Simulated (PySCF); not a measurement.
Gas-phase reaction: Sn2O2 + 2 ClO ⇌ 2 SnO2 + 2 Cl

Energies from PySCF (xtb for GFN2), thermal terms from the rigid-rotor harmonic-oscillator model, ideal gas at 1 bar. † marks an energy on the PBE0/def2-TZVP geometry and frequencies; other levels use their own. Open shells (unrestricted): ClO (multiplicity 2, electronic degeneracy 4), Cl (multiplicity 2, electronic degeneracy 6); the rest are closed-shell singlets. GFN2 has no spin-polarisation term. Spin-orbit splitting is ignored; it lowers the true energy and changes the entropy of ClO, Cl. B3LYP is the form with VWN-RPA correlation. Sn: scalar-relativistic def2 core potential, no spin-orbit coupling. Sn2O2, SnO2: computed as isolated molecules; such fragments, hydroxides, amides, oligomers or adducts are transient or little studied in the gas. The harmonic model lacks anharmonicity and excited electronic states, which grow with temperature; levels with a mode under 35 cm⁻¹ are left out.

ΔH° and ΔS° at 298 K: B3LYP/def2-TZVP† 380 kJ, 81 J/K; GFN2-xTB 228 kJ, 89 J/K; PBE/def2-TZVP† 363 kJ, 81 J/K; PBE0/def2-QZVP† 412 kJ, 81 J/K.

Task: With the heat capacities included, give log10 K (1 bar) at 1000, 1200, 1600, 1800, 2000 K from B3LYP/def2-TZVP†, GFN2-xTB, PBE/def2-TZVP†, PBE0/def2-QZVP†.

Result: 
| T (K) | B3LYP/def2-TZVP† | GFN2-xTB | PBE/def2-TZVP† | PBE0/def2-QZVP† |
|---|---|---|---|---|
| 1000 | -15.4 | -7.1 | -14.5 | -17.1 |
| 1200 | -12.0 | -5.0 | -11.3 | -13.4 |
| 1600 | -7.8 | -2.4 | -7.2 | -8.8 |
| 1800 | -6.4 | -1.6 | -5.9 | -7.3 |
| 2000 | -5.2 | -0.9 | -4.8 | -6.1 |
